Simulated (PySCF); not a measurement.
Gas-phase reaction: 2 PH₂ ⇌ PH + PH₃

Energies from PySCF, thermal terms from the rigid-rotor harmonic-oscillator model, ideal gas at 1 bar. † marks an energy on the PBE0/def2-TZVP geometry and frequencies; other levels use their own. MP2 and CCSD(T) freeze the core. Open shells (unrestricted): PH₂ (multiplicity 2), PH (multiplicity 3); the rest are closed-shell singlets. PH₂: computed as isolated molecules; such fragments, hydroxides, amides, oligomers or adducts are transient or little studied in the gas. MP2 isn't extrapolated to the basis-set limit. CCSD(T) isn't extrapolated to the basis-set limit.

r2SCAN/def2-TZVP† gives ΔH°(298 K) = -12 kJ.

**Question.** What do CCSD(T)/def2-SVP†, MP2/def2-SVP†, PBE/def2-SVP give?

**Answer.** CCSD(T)/def2-SVP†: -30 kJ; MP2/def2-SVP†: -32 kJ; PBE/def2-SVP: -18 kJ. For scale, ΔH°(298 K) is -12 kJ at this level, -21 kJ at ωB97M-V/def2-TZVP†, and runs from -32 to -1 kJ over the 20 levels computed.
